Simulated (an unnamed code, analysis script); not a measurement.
## Zigzag Ni chain, bond 2.282 Å: which texture of moments is lowest: cost of one run

unnamed code; unnamed-code DFT on spinors from a typed pattern of moment directions; PBE, PAW set soft_1; PAW set soft_1. The cell holds 4 atoms.

File input.yaml:

```yaml
crystal:
  lattice:
    - [12.0, 0.0, 0.0]
    - [0.0, 12.0, 0.0]
    - [0.0, 0.0, 5.4768]
  atoms:
    - { symbol: Ni, position: [0.4239333333, 0.5, 0.0], spin: 0.96, spin_axis: [1.0, 0.0, 0.0] }
    - { symbol: Ni, position: [0.4239333333, 0.5, 0.5], spin: 0.96, spin_axis: [0.0, 1.0, 0.0] }
    - { symbol: Ni, position: [0.5760666667, 0.5, 0.25], spin: 0.96, spin_axis: [-1.0, 0.0, 0.0] }
    - { symbol: Ni, position: [0.5760666667, 0.5, 0.75], spin: 0.96, spin_axis: [0.0, -1.0, 0.0] }
kpoints:
  mp_grid: { grid: [1, 1, 20] }
hamiltonian:
  xc: pbe
  pseudopotentials: { kind: paw, paw: { folder: soft_1 } }
scf:
  occupations: { method: fermi_dirac, width: 0.05 }
  max_iter: 120
  convergence: { dr2_threshold: 1.0e-08 }
  lower_state_search: "off"
basis:
  ecutwfc: 420.0
magnetization:
  noncollinear: true
```

On the command line:

```console
$ dft run input.yaml --threads 2 --pin off --max-ram 8192MiB --backend cpu --events-out ev --progress --plain --runs-dir out
```

For reference, a run of the same kind (4 atoms, 20 k-points, 88 bands, 15,387 plane waves and two-component spinors; 69 SCF cycles) took 30 min and 5.7 GiB on the same hardware.

**Question.** How long does this run take on 2 threads of Arm Neoverse V1, shared host, and how much memory does it need?

A cutoff of 420 eV is a sphere of radius 10.5 Å⁻¹, so a cell of 789 Å³ holds about V·G³/6π² = 15,413 plane waves. Symmetry cuts the 1×1×20 mesh from 20 to 11 points. The run has 11 k-points, 88 bands, 15,387 plane waves and two-component spinors. Taking the work of a cycle as k-points × spins × bands × plane waves, that is 0.55 times the reference, or 16 min at the reference's 69 cycles. The run needed 25 SCF cycles, which makes it about 5.9 min. One copy of the wavefunctions takes 0.44 GiB at 16 bytes a coefficient, against 0.81 GiB in the reference; grids, projectors and work arrays come on top. Measured: about 3.4 min, with a peak of 2.5 GiB. The run was quicker than this simple count says.

[Logs and program files are shortened in this print: banners, set-up blocks, solver, clock and traceback lines can be left out without a mark of their own.]

[Logs are printed without paths, hosts, clocks, repeated set-up lines and the standing remarks that a program may print on its own settings, such as how far it seeks lower states.]

[Hosts, paths, dates, database ids (printed as entryN), source tags and the programs' standing remarks are cut or masked in the printed files.]
